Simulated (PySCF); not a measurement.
Gas-phase reaction: GeF₂ + 2 H₂ = GeH₄ + 2 F

Computed with PySCF (xtb for GFN2) and rigid-rotor harmonic-oscillator thermochemistry at 1 bar. † marks an energy on the PBE0/def2-TZVP geometry and frequencies; other levels use their own. MP2 freezes the core. Open shells (unrestricted): F (multiplicity 2); the rest are closed-shell singlets. GFN2 has no spin-polarisation term. Spin-orbit splitting is ignored; it lowers the true energy and changes the entropy of F. B3LYP is the form with VWN-RPA correlation. Ge: all electrons, no relativistic terms. MP2 isn't extrapolated to the basis-set limit.

ωB97M-V/def2-TZVP† gives ΔH°(298 K) = 764 kJ.

What do MP2/def2-TZVPP†, B3LYP/def2-TZVP†, GFN2-xTB give?

MP2/def2-TZVPP†: 786 kJ; B3LYP/def2-TZVP†: 766 kJ; GFN2-xTB: 854 kJ. For scale, ΔH°(298 K) is 764 kJ at this level, 746 kJ at ωB97X-V/def2-TZVP†, and runs from 448 to 886 kJ over the 20 levels computed.
